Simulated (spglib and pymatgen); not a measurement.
## NaPt$_{2}$ in Fd-3m

Space group Fd-3m, origin choice 1 (No. 227); a = 7.5047 Å, b = 7.5047 Å, c = 7.5047 Å, α = 90.00°, β = 90.00°, γ = 90.00°

```tsv
atom	site	symmetry	x	y	z
Na	8b	-43m	0.5000	0.5000	0.5000
Pt	16c	.-3m	0.1250	0.1250	0.1250
```

**Question.** Expand the sites to the full conventional cell.

**Answer.** 24 atoms, in fractional coordinates:

| atom | x | y | z |
|---|---|---|---|
| Na | 0.0000 | 0.0000 | 0.5000 |
| Na | 0.0000 | 0.5000 | 0.0000 |
| Na | 0.2500 | 0.2500 | 0.7500 |
| Na | 0.2500 | 0.7500 | 0.2500 |
| Na | 0.5000 | 0.0000 | 0.0000 |
| Na | 0.5000 | 0.5000 | 0.5000 |
| Na | 0.7500 | 0.2500 | 0.2500 |
| Na | 0.7500 | 0.7500 | 0.7500 |
| Pt | 0.1250 | 0.1250 | 0.1250 |
| Pt | 0.1250 | 0.3750 | 0.3750 |
| Pt | 0.1250 | 0.6250 | 0.6250 |
| Pt | 0.1250 | 0.8750 | 0.8750 |
| Pt | 0.3750 | 0.1250 | 0.3750 |
| Pt | 0.3750 | 0.3750 | 0.1250 |
| Pt | 0.3750 | 0.6250 | 0.8750 |
| Pt | 0.3750 | 0.8750 | 0.6250 |
| Pt | 0.6250 | 0.1250 | 0.6250 |
| Pt | 0.6250 | 0.3750 | 0.8750 |
| Pt | 0.6250 | 0.6250 | 0.1250 |
| Pt | 0.6250 | 0.8750 | 0.3750 |
| Pt | 0.8750 | 0.1250 | 0.8750 |
| Pt | 0.8750 | 0.3750 | 0.6250 |
| Pt | 0.8750 | 0.6250 | 0.3750 |
| Pt | 0.8750 | 0.8750 | 0.1250 |

Coordinates from mp-2271 of the Materials Project (computed, not measured). Analysis: spglib and pymatgen, 0.01 Å.
